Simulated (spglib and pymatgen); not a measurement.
# Sr₄SeS₃ in C2/m

Space group C2/m (No. 12); a = 14.318 Å, b = 4.317 Å, c = 7.482 Å, α = 90.00°, β = 100.04°, γ = 90.00°

```json
[
 {"atom": "Sr", "site": "4i", "symmetry": "m", "x": "0.3743", "y": "0.0000", "z": "0.1196"},
 {"atom": "Sr", "site": "4i", "symmetry": "m", "x": "0.1284", "y": "0.0000", "z": "0.3709"},
 {"atom": "Se", "site": "2d", "symmetry": "2/m", "x": "0.0000", "y": "0.5000", "z": "0.5000"},
 {"atom": "S", "site": "4i", "symmetry": "m", "x": "0.2490", "y": "0.0000", "z": "0.7508"},
 {"atom": "S", "site": "2a", "symmetry": "2/m", "x": "0.0000", "y": "0.0000", "z": "0.0000"}
]
```

**Question.** Expand the sites to the full conventional cell.

**Answer.** 16 atoms, in fractional coordinates:

```csv
atom,x,y,z
Sr,0.1257,0.5000,0.8804
Sr,0.3743,0.0000,0.1196
Sr,0.6257,0.0000,0.8804
Sr,0.8743,0.5000,0.1196
Sr,0.1284,0.0000,0.3709
Sr,0.3716,0.5000,0.6291
Sr,0.6284,0.5000,0.3709
Sr,0.8716,0.0000,0.6291
Se,0.0000,0.5000,0.5000
Se,0.5000,0.0000,0.5000
S,0.2490,0.0000,0.7508
S,0.2510,0.5000,0.2492
S,0.7490,0.5000,0.7508
S,0.7510,0.0000,0.2492
S,0.0000,0.0000,0.0000
S,0.5000,0.5000,0.0000
```

Coordinates from mp-1218371 of the Materials Project (computed, not measured). Analysis: spglib and pymatgen, 0.01 Å.
